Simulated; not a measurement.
## Decaying states in the gap of Y2TeSO

A new crystal, Y2TeSO: structure, gap and complex bands. It is built by putting Te for part of the O in the Y2SO2 structure of space group P-3m1, with the volume rescaled by atomic radii. The parent structure comes from the Materials Project.

Calculated with an electronic-structure code; r2SCAN DFT, plane waves, PAW files, in the first sound run; inputs show where later runs differ.

Most raw output is cut from this account.

The structure was built from a prototype and need not be the compound's stable phase.

## (1) Starting point

Symmetry: P3m1, No. 156, trigonal system. The conventional cell has a = 4.005 Å, b = 4.005 Å, c = 6.968 Å, α = 90.00°, β = 90.00°, γ = 120.00°. Nearest to Y lie 3 O at 2.39 Å and 1 Te at 2.42 Å and 3 S at 3.04 Å. Nearest to Y lie 3 Te at 2.39 Å and 1 O at 2.42 Å and 3 S at 3.04 Å. Nearest to S lie 6 Y at 3.04 Å. O has 4 Y at 2.39 to 2.42 Å nearest. Te has 4 Y at 2.39 to 2.42 Å nearest. It derives from Y2SO2. Te for part of the O in the Y2SO2 structure of space group P-3m1. Farther neighbours and most contacts between anions are not listed.

Structure file:

```cif
data_structure
_symmetry_space_group_name_H-M 'P 1'
_symmetry_Int_Tables_number 1
_cell_length_a 4.0049
_cell_length_b 4.0049
_cell_length_c 6.9685
_cell_angle_alpha 90.000
_cell_angle_beta 90.000
_cell_angle_gamma 120.000
_cell_volume 96.80
loop_
_atom_site_label
_atom_site_type_symbol
_atom_site_fract_x
_atom_site_fract_y
_atom_site_fract_z
_atom_site_occupancy
Y1 Y 0.66667 0.33333 0.71722 1
Y2 Y 0.33333 0.66667 0.28278 1
S3 S 0.00000 0.00000 0.00000 1
O4 O 0.33333 0.66667 0.62952 1
Te5 Te 0.66667 0.33333 0.37048 1
```

## (2) Relaxing the new crystal

The substituted atoms don't fit the parent's cell, so cell and atoms relax together. A small smearing keeps the run stable in case the gap closes on the way.

The input, input.yaml:

```yaml
crystal:
  lattice:
    - [4.0049379622, 0.0, 0.0]
    - [-2.0024689811, 3.4683780158, 0.0]
    - [0.0, 0.0, 6.9684979552]
  atoms:
    - { symbol: "Y", position: [0.6666666667, 0.3333333333, 0.71722436] }
    - { symbol: "Y", position: [0.3333333333, 0.6666666667, 0.28277564] }
    - { symbol: S, position: [0.0, 0.0, 0.0] }
    - { symbol: O, position: [0.3333333333, 0.6666666667, 0.62951527] }
    - { symbol: Te, position: [0.6666666667, 0.3333333333, 0.37048473] }
kpoints:
  mp_grid: { grid: [6, 6, 4] }
scf:
  occupations: { method: gaussian, width: 0.03 }
hamiltonian:
  xc: r2scan
output:
  forces: true
  stress: true
relax:
  f_tol: 0.02
  max_steps: 60
  cell: {}
```

Launch:

```bash
> dft run input.yaml --threads 2 --pin off --max-ram 4096MiB --backend cpu --events-out ev --progress --plain --runs-dir out
```

Wall time 97 s (2 threads of Intel Xeon Platinum 8488C (Sapphire Rapids), shared host); peak memory 0.69 GiB.

Step by step:

```
step  energy less that of the first step (eV)  largest force component (eV/Å)  pressure (GPa)  volume (Å³)
   1                                   0.0000                          8.3018           37.81        96.80
   2                                  -3.2107                          4.2045           17.37       105.22
   3                                  -4.8886                          2.8491            4.54       113.18
   4                                  -5.8886                          2.3330           -1.17       117.13
   5                                  -6.8625                          1.8484           -3.20       118.58
   6                                  -7.6332                          0.8298           -2.43       117.38
   7                                  -7.8759                          0.5124           -1.40       117.44
   8                                  -7.9383                          0.6448           -1.95       118.39
   9                                  -8.0027                          0.2582           -0.92       116.21
  10                                  -8.0185                          0.1450            0.73       114.64
  11                                  -8.0225                          0.0827            0.02       115.47
  12                                  -8.0228                          0.0504           -0.04       115.41
  13                                  -8.0229                          0.0047            0.00       115.42
 14*                                  -8.0511                          0.0040            0.28       115.42
  15                                  -8.0524                          0.0093            0.10       115.75
  16                                  -8.0525                          0.0071           -0.05       116.00
  17                                  -8.0525                          0.0009            0.00       115.93
 18*                                  -8.0526                          0.0009            0.00       115.93
```

Relaxation steps marked * repeat the geometry before them on a plane-wave basis chosen anew for their cell, so energy and pressure can jump there.

The run keeps the 6 symmetry operations that it works with, so distortions that break them were not tested.

```
     cell as run  before  after   change
           a (Å)   4.005  3.912   -2.3 %
           b (Å)   4.005  3.912   -2.3 %
           c (Å)   6.968  8.747  +25.5 %
volume (Å³/atom)   19.36  23.19  +19.8 %
```

The atoms that moved most (Å, as changes of fractional coordinates times the final cell):

```
atom     dx     dy      dz  length
  Y2  0.000  0.000  -1.037   1.037
  O4  0.000  0.000   0.797   0.797
  Y1  0.000  0.000   0.257   0.257
  S3  0.000  0.000  -0.131   0.131
 Te5  0.000  0.000   0.115   0.115
```

The relaxed structure:

```xyz
5
Lattice="3.9121 0.0000 0.0000 -1.9560 3.3880 0.0000 0.0000 0.0000 8.7472" Properties=species:S:1:pos:R:3 pbc="T T T"
Y     1.9560    1.1293    6.5305
Y     0.0000    2.2586    1.4365
S     0.0000    0.0000   -0.1314
O     0.0000    2.2586    6.3031
Te    1.9560    1.1293    3.3556
```

This step gave:

| Item | Value |
| --- | --- |
| free energy | -16198.5993 eV |
| Fermi energy | 9.782 eV |
| pressure | 5.92e-4 GPa |

The largest force component on a free atom ends at 8.8e-4 eV/Å.

## (3) The bulk crystal and its band edges

The energy window and the wavevectors of the next steps follow from the band edges, so these are searched first, off the mesh as well.

The input, input.yaml:

```yaml
crystal:
  lattice:
    - [3.9120743102, 0.0, 0.0]
    - [-1.9560371551, 3.3879557341, 0.0]
    - [0.0, 0.0, 8.7471809865]
  atoms:
    - { symbol: "Y", position: [0.6666666667, 0.3333333333, 0.7465863408] }
    - { symbol: "Y", position: [0.3333333333, 0.6666666667, 0.1642219583] }
    - { symbol: S, position: [0.0, 0.0, -0.0150220251] }
    - { symbol: O, position: [0.3333333333, 0.6666666667, 0.7205895217] }
    - { symbol: Te, position: [0.6666666667, 0.3333333333, 0.3836242044] }
kpoints:
  mp_grid: { grid: [8, 8, 4] }
  band_path: { path: [VBM, CBM], npoints: 30 }
scf:
  occupations: { method: fixed }
hamiltonian:
  xc: r2scan
output:
  eigenvalues: true
  write_potential: true
  write_density: true
  volumetric_format: npy
  elf: true
```

Wall time 22 s (2 threads); peak memory 0.66 GiB; 42 s of CPU time.

This step gave:

- free energy: -16198.6065 eV
- Fermi energy: 9.438 eV
- gap on the k-mesh: 0.6861 eV
- gap on path: 0.6861 eV, by band count; negative where bands overlap
- direct gap on path: 1.481 eV
- edge places on path: 0, 0.9944 1/A along the path

The electronic bands at the labelled points (eV, zero at the Fermi level (highest filled level under fixed occupations); v1 is the highest filled band, c1 the lowest empty one):

```
  point     v4     v3     v2     v1    c1    c2    c3    c4
    VBM  -2.99  -2.37   0.00   0.00  1.48  2.20  2.20  3.06
halfway  -3.03  -2.26  -1.87  -0.65  1.32  2.51  3.10  3.34
    CBM  -3.26  -2.72  -2.42  -0.90  0.69  2.87  3.10  3.64
```

Electrostatic potential energy in the ac plane at fractional y = 0.333, with atoms of Y and Te within 0.2 Å of it. With pseudopotentials it is smooth inside the atoms' cores, unlike the true potential.

Ten even steps from '_' (-42 eV) to '@' (15 eV), each cell a mean:
```
@@@@%%%%@@@@@@@@@@@@@@@@@@@@
@@@@@@@@@@@@@@@@%%%%%%@@@@@@
@@@@@@@@@@@@%%%%######%%%%@@
@@@@@@@@@@%%##**==--==++##%%
%%@@@@@@@@%%**::______..++##
%%@@@@@@%%##++__________--**
%%@@@@@@%%##++..________--##
@@@@@@@@@@%%##==......--**##
@@@@@@@@@@%%%%##**++**##%%%%
@@@@@@@@@@@@@@%%%%%%%%%%%%@@
@@@@@@@@@@@@@@@@%%%%%%@@@@@@
@@@@@@@@@@@@@@%%######%%@@@@
@@@@@@@@@@@@##****##****##%%
@@@@@@@@@@%%**##@@@@@@%%**##
@@@@@@@@@@##**%%@@@@@@@@**##
@@@@@@@@@@%%**##@@@@@@%%**##
@@@@@@@@@@%%##****##****##%%
%%%%%%%%%%%%%%%%######%%%%%%
%%%%##%%%%%%@@@@@@@@@@@@@@%%
%%######%%%%%%@@@@@@@@@@@@%%
%%######%%%%%%@@@@@@@@@@@@%%
%%%%%%%%%%%%@@@@@@@@@@@@@@%%
%%%%%%%%%%@@@@@@@@@@@@@@@@@@
@@%%%%%%@@@@@@@@@@@@@@@@@@@@
```
Columns run along a (3.9 Å; values clipped at the 3rd and 97th percentile), rows up along c (8.7 Å). Atoms in or near the plane, at fractional coordinates: Y at (0.67, 0.75), Te at (0.67, 0.38).

Valence density in the ac plane at fractional y = 0.333, with atoms of Y and Te within 0.2 Å of it. It is the smooth field of the valence electrons, not physical close to the nuclei.

Ten steps, logarithmic in the rise over the least value, from '0' (0 e/Å³) to '9' (15 e/Å³), each cell a mean:
```
12221100000001
11111100000001
11111001111100
00000013444321
10100135666532
11111246666642
11111235666642
11111124565431
00000012333210
00000001111100
00000001111110
00000112233211
10000123455432
10001236888642
11001237999843
11011236898743
11001223555432
11011122233221
11111111111111
11211100000000
11221000000000
11211100000000
12221100000001
12222100000001
```
Columns run along a (3.9 Å), rows up along c (8.7 Å). Atoms in or near the plane, at fractional coordinates: Y at (0.67, 0.75), Te at (0.67, 0.38).

ELF in the ac plane at fractional y = 0.333, with atoms of Y and Te within 0.2 Å of it. It is the smooth field of the valence electrons, not physical close to the nuclei.

Values, 24 rows by 14 columns, each cell a mean:
```
0.71 0.76 0.78 0.78 0.74 0.62 0.43 0.16 0.06 0.04 0.05 0.13 0.33 0.54
0.58 0.65 0.68 0.67 0.62 0.47 0.26 0.08 0.04 0.03 0.03 0.07 0.19 0.39
0.27 0.34 0.36 0.35 0.30 0.17 0.08 0.09 0.17 0.25 0.21 0.12 0.07 0.14
0.07 0.10 0.11 0.10 0.08 0.05 0.13 0.47 0.69 0.77 0.74 0.56 0.24 0.07
0.06 0.11 0.15 0.14 0.08 0.11 0.43 0.81 0.85 0.82 0.84 0.83 0.60 0.19
0.10 0.25 0.39 0.33 0.16 0.18 0.60 0.85 0.74 0.50 0.63 0.83 0.75 0.31
0.13 0.37 0.53 0.46 0.23 0.17 0.54 0.85 0.79 0.65 0.73 0.84 0.71 0.27
0.14 0.37 0.51 0.45 0.23 0.09 0.29 0.71 0.83 0.85 0.85 0.77 0.45 0.13
0.10 0.23 0.33 0.29 0.15 0.05 0.07 0.25 0.43 0.53 0.49 0.33 0.12 0.04
0.05 0.07 0.09 0.08 0.06 0.06 0.09 0.14 0.18 0.20 0.19 0.16 0.11 0.07
0.12 0.04 0.03 0.03 0.08 0.25 0.45 0.61 0.65 0.67 0.66 0.63 0.52 0.34
0.36 0.12 0.04 0.07 0.26 0.57 0.72 0.74 0.72 0.70 0.71 0.73 0.74 0.66
0.56 0.25 0.07 0.15 0.45 0.67 0.65 0.55 0.47 0.40 0.43 0.52 0.62 0.68
0.62 0.35 0.12 0.23 0.55 0.65 0.55 0.36 0.15 0.06 0.10 0.28 0.50 0.61
0.65 0.42 0.17 0.29 0.60 0.64 0.51 0.24 0.04 0.01 0.02 0.15 0.43 0.59
0.67 0.43 0.18 0.30 0.61 0.68 0.56 0.33 0.13 0.05 0.08 0.25 0.49 0.64
0.59 0.31 0.13 0.21 0.50 0.70 0.66 0.51 0.39 0.32 0.36 0.47 0.61 0.71
0.31 0.12 0.06 0.09 0.23 0.51 0.67 0.66 0.59 0.55 0.57 0.64 0.69 0.61
0.10 0.08 0.10 0.10 0.09 0.19 0.39 0.59 0.64 0.64 0.64 0.62 0.48 0.26
0.07 0.13 0.20 0.18 0.11 0.07 0.12 0.28 0.40 0.45 0.43 0.33 0.17 0.08
0.08 0.13 0.18 0.17 0.10 0.06 0.06 0.09 0.13 0.16 0.15 0.10 0.06 0.05
0.17 0.19 0.21 0.20 0.18 0.14 0.11 0.07 0.06 0.05 0.06 0.07 0.10 0.13
0.44 0.48 0.49 0.48 0.46 0.39 0.27 0.12 0.06 0.04 0.05 0.10 0.23 0.35
0.68 0.73 0.75 0.74 0.70 0.60 0.42 0.17 0.07 0.04 0.06 0.14 0.33 0.53
```
Columns run along a (3.9 Å), rows up along c (8.7 Å). Atoms in or near the plane, at fractional coordinates: Y at (0.67, 0.75), Te at (0.67, 0.38).

The searched edges give 0.686 eV, as on the mesh.

(Continued in part 2 of 3.)

[Logs are printed without paths, hosts, clocks, repeated set-up lines and the standing remarks that a program may print on its own settings, such as how far it seeks lower states.]

[Hosts, paths, dates, database ids (printed as entryN), source tags and the programs' standing remarks are cut or masked in the printed files.]

[New means built here by substitution; the compound itself may be known and measured.]
